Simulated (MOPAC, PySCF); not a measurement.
CH₆O₂Si, SMILES `CO[SiH2]O` (C–O–Si–O torsion -164°, O–Si–O–H torsion 56°), neutral singlet in the gas phase. 

Cartesian coordinates (Å):
```xyz
10

C     -1.4545    -0.5161     0.4348
O     -0.0876    -0.2277     0.6064
Si     0.8233     0.5933    -0.4796
O      2.4022     0.3515    -0.1360
H     -1.7294    -1.3095     1.1322
H     -1.6737    -0.8581    -0.5839
H     -2.0747     0.3612     0.6480
H      0.6234     2.0582    -0.3869
H      0.4550     0.1003    -1.8382
H      2.7159    -0.5532    -0.1019
```
Charge 0, multiplicity 1.

All levels are single points at this geometry (PBE0-D4/def2-TZVP); Pople sets use spherical d functions. Orbital energies aren't observables, and empty levels follow the basis.

| level | HOMO (eV) | LUMO (eV) | gap (eV) | dipole (D) | vertical IE, Delta-SCF (eV) |
|---|---|---|---|---|---|
| PBE0-D4/def2-TZVP in PySCF | -8.15 | 0.58 | 8.73 | 1.86 | 10.36 |
| B3LYP/6-311+G** in PySCF | -8.00 | -0.28 | 7.72 | 2.12 | – |
| B3LYP/LANL2DZ in PySCF | -7.73 | 0.83 | 8.57 | 2.73 | – |
| BP86/6-31G* in PySCF | -6.44 | 0.31 | 6.75 | 1.89 | – |
| M06-2X/6-31G* in PySCF | -9.42 | 1.98 | 11.40 | 2.04 | – |
| PBE/6-31G* in PySCF | -6.31 | 0.29 | 6.61 | 1.87 | 9.71 |
| SVWN5/6-31G* in PySCF | -6.38 | 0.08 | 6.46 | 1.93 | – |
| HF/3-21G in PySCF | -11.65 | 5.15 | 16.79 | 2.68 | – |
| PM7 in MOPAC | -10.80 | 0.91 | 11.71 | 2.76 | – |
